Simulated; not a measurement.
Input and output of a relaxation of the atoms for CoGa (P4mm, 2 atoms in the cell).

Level of theory: PBE (plane waves, PAW).

The change in words: one atom moved by 0.15 angstrom; relax: default → atoms; relax.f_tol: default → 0.1 eV/Å. Reference geometry:
```xyz
2
Lattice="2.8886 0.0000 0.0000 0.0000 2.8886 0.0000 0.0000 0.0000 2.8886" Properties=species:S:1:pos:R:3 pbc="T T T"
Ga     1.4443     1.4443     1.4443
Co     0.0000     0.0000     0.0000
```

Reference input (self-consistent single point, DFT, PBE, plane waves, default PAW files): basis.ecutwfc = 420 eV; kpoints.mp_grid.grid = 11 11 11; hamiltonian.xc = pbe; hamiltonian.pseudopotentials = {kind: paw} (the program's default PAW files); scf.occupations.method = gaussian; scf.occupations.width = 0.1 eV. This run's input differs from it in these lines:

```diff
@@ -7,3 +7,3 @@
   atoms:
-    - { symbol: Ga, position: [0.500000, 0.500000, 0.500000] }
+    - { symbol: Ga, position: [0.500000, 0.500000, 0.551928] }
     - { symbol: Co, position: [0.000000, 0.000000, 0.000000] }
@@ -18,2 +18,4 @@
   occupations: { method: gaussian, width: 0.1 }
+relax:
+  f_tol: 0.1
 output:
```

Output (repeated stretches shortened):

```
   [... SCF lines of the steps left out ...]
relax step   1: F+E_penalty+E_count = -8909.61892475 eV  Δ(F+E_penalty+E_count) = +0.000e0 eV  max|allowed force component| = 8.763e-1 eV/Å  Δτ_max = 0.0000 Å  (6 SCF iters, dr2 threshold 1.00e-4 eV, accepted)
relax step   2: F+E_penalty+E_count = -8909.65350834 eV  Δ(F+E_penalty+E_count) = -3.458e-2 eV  max|allowed force component| = 6.039e-1 eV/Å  Δτ_max = 0.0234 Å  (6 SCF iters, dr2 threshold 4.80e-5 eV, accepted)
relax step   3: F+E_penalty+E_count = -8909.68470933 eV  Δ(F+E_penalty+E_count) = -3.120e-2 eV  max|allowed force component| = 3.741e-3 eV/Å  Δτ_max = 0.0513 Å  (6 SCF iters, dr2 threshold 2.28e-5 eV, accepted)
relax step   4: F+E_penalty+E_count = -8909.68470942 eV  Δ(F+E_penalty+E_count) = -9.166e-8 eV  max|allowed force component| = 3.807e-3 eV/Å  Δτ_max = 0.0000 Å  (6 SCF iters, accepted)
the relaxation is at rest under the 8 symmetry operations that the run kept from its start: a minimum is not shown …
Stability not checked: this state was not tested for a lower state beside it, because too few of the mixer's solves of this state at the end of the SCF gave a …
Free energy (F): -8909.684709 eV
Internal energy: -8909.678322 eV  (E = F + TS)
E sigma→0 (E₀):  -8909.681516 eV
Entropy (-TS):   -0.006387 eV (-3.194 meV/atom)
Fermi energy:    16.697463 eV
--- Forces (eV/Å), atoms counted from 1 ---
  atom   1  Ga     0.00000000     0.00000000    -0.00380780
   [... lines left out ...]
--- Relaxed structure (4 steps of the walk, 4 accepted, 0 SCFs on fresh bases) ---
  F+E_penalty+E_count = -8909.68470942 eV   max|allowed force component| = 3.807e-3 eV/Å
  atoms:
    - { symbol: Ga, position: [0.49999999999999994, 0.49999999999999994, 0.5260766142639338] }
    - { symbol: Co, position: [-1.666813746596353e-35, 0.0, 0.025851385736066105] }
```

The run converged.  The full log also holds: “iter 4 did not close the SCF: its close was put off for the readings that it lacked (scf_convergence_deferred on its scf_iter line)”. The full log also holds: “iter 4 did not close the SCF: its close was put off for the readings that it lacked (scf_convergence_deferred on its scf_iter line)”.

Summary of the result:
| Property | Value |
|---|---|
| Free energy E − TS (on the zero of these files) | -8909.6847 eV |
| Fermi level (on the code's own zero) | 16.70 eV |
| Pressure | -1.29 GPa |
| Largest force (vector length) | 0.004 eV/Å |
| Relaxation steps | 4 |

The starting cell has typed, rounded lattice constants, without a prior relaxation at this level. Its lattice was rescaled by up to half a per cent. For this run, on top of that: one atom moved by 0.15 angstrom. Spin polarisation is off. The relaxation keeps the symmetry of its start, so its end need not be a minimum. The program's pressure includes its estimate of the finite-basis (Pulay) stress.

Keys are those of the program.
